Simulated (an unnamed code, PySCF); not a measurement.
Gas-phase reaction in SMILES: [Cl][Bi][Cl] → [Cl][Bi][Cl] as singlet, charge -1 (an electron is taken up)
Geometries: B3LYP-D3(BJ)/def2-TZVP minima from the unnamed code (def2-SVP for the largest species), a single conformer each. At least one Hartree-Fock reference is unstable in the largest basis.

Wanted: adiabatic electron affinity (0 K, with B3LYP-D3(BJ) harmonic zero-point energies), positive where the reaction releases energy, in eV. Conventions: valence correlation only, UHF/UKS for unpaired electrons, spin-orbit terms neglected. The frozen core is the preceding noble-gas configuration, with the filled d and f shells of earlier blocks. In def2 rows, elements after Kr have scalar-relativistic effective core potentials. Rows without aug- sets lack part of the diffuse shells that anions need, so they hang on the basis. 

```tsv
level	program	adiabatic electron affinity (eV)
TPSS-D3(BJ)/def2-TZVPD	PySCF + dftd3	1.71
TPSS-D4/def2-TZVPD	PySCF + dftd4	1.72
PBE0-D3(BJ)/def2-TZVPD	unnamed code + dftd3	1.74
BHLYP-D4/def2-TZVPD	unnamed code + dftd4	1.81
PW6B95-D4/def2-TZVPD	PySCF + dftd4	1.81
LC-wPBE-D4/def2-TZVPD	unnamed code + dftd4	1.81
B2GP-PLYP-D4/def2-TZVPD	unnamed code + dftd4	1.79
RPA@PBE/def2-TZVPP	unnamed code	1.84
CCSD(T)/def2-TZVPPD	unnamed code	1.77
```

The unnamed code is a quantum-chemistry and plane-wave program.
